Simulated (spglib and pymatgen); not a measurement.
**K2FeI4 in P2₁/m**

Space group P2₁/m (No. 11); a = 7.789 Å, b = 8.249 Å, c = 9.646 Å, α = γ = 90.00°, β = 108.24°

| atom | site | symmetry | x | y | z |
|---|---|---|---|---|---|
| K | 2e | m | 0.7876 | 0.2500 | 0.4486 |
| K | 2e | m | 0.2476 | 0.7500 | 0.0640 |
| Fe | 2e | m | 0.2337 | 0.2500 | 0.3031 |
| I | 2e | m | 0.4049 | 0.2500 | 0.5828 |
| I | 4f | 1 | 0.0052 | 0.0007 | 0.2432 |
| I | 2e | m | 0.4180 | 0.2500 | 0.1185 |

Describe the stacking of atomic layers parallel to (001) and the surface mesh of an ideal cut.

Surface mesh 7.789 Å × 8.249 Å, angle 90.0°, area 64.25 Å². The stacking repeats (up to a lateral shift) every 9.162 Å. Layers (atoms within 0.1 Å grouped), per mesh:

```tsv
layer	height (Å)	atoms	formal charge	gap to next (Å)
1	0.00	K	+1	0.50
2	0.50	I	-1	1.14
3	1.64	I2	-2	0.55
4	2.19	Fe	+2	1.04
5	3.24	I	-1	0.29
6	3.52	K	+1	0.94
7	4.47	K	+1	0.29
8	4.75	I	-1	1.04
9	5.80	Fe	+2	0.55
10	6.35	I2	-2	1.14
11	7.49	I	-1	0.50
12	7.99	K	+1	1.17
```

With formal charges K +1, Fe +2, I -1: the layers are charged, but a repeat unit that starts at layer 1 has no dipole, Tasker type II (non-polar for that cut).

The structure is the DFT-relaxed one (GGA, GGA+U or r2SCAN) of Materials Project entry mp-1211993. Worked out with spglib and pymatgen to 0.01 Å.
